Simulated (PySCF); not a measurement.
Gas-phase reaction: 3 NbCl5 + O3 → 3 NbOCl3 + 6 Cl

Energies from PySCF (xtb for GFN2), thermal terms from the rigid-rotor harmonic-oscillator model, ideal gas at 1 bar. † marks an energy on the PBE0/def2-TZVP geometry and frequencies; other levels use their own. MP2 and CCSD(T) freeze the core. Open shells (unrestricted): Cl (multiplicity 2, electronic degeneracy 6); the rest are closed-shell singlets. GFN2 has no spin-polarisation term. Spin-orbit splitting is ignored; it lowers the true energy and changes the entropy of Cl. Nb: scalar-relativistic def2 core potential, no spin-orbit coupling. MP2 isn't extrapolated to the basis-set limit; its ΔH°(298 K) is 225.3 kJ in def2-SVP and 387.8 kJ in def2-TZVPP. CCSD(T) isn't extrapolated to the basis-set limit. The harmonic model lacks anharmonicity and excited electronic states, which grow with temperature; levels with a mode under 35 cm⁻¹ are left out. Strong static correlation: O3. Soft modes under 120 cm⁻¹ make the harmonic entropy rough for NbCl5, NbOCl3. Warning, large T1 diagnostic: NbCl5, NbOCl3, O3 (CCSD(T)/def2-SVP†).

```csv
level,"ΔE electronic, kJ","ΔH°(298 K), kJ","ΔS°(298 K), J/K","ΔG°(600 K), kJ"
CCSD(T)/def2-SVP†,253,246,635,-135
GFN2-xTB,1028,1020,610,654
MP2/def2-TZVPP†,395,388,635,7
PBE/def2-SVP,653,647,633,267
PBE0/def2-TZVP,479,471,635,91
```
ΔH° is lowest at CCSD(T)/def2-SVP† and highest at GFN2-xTB. No reference value is set beside these.
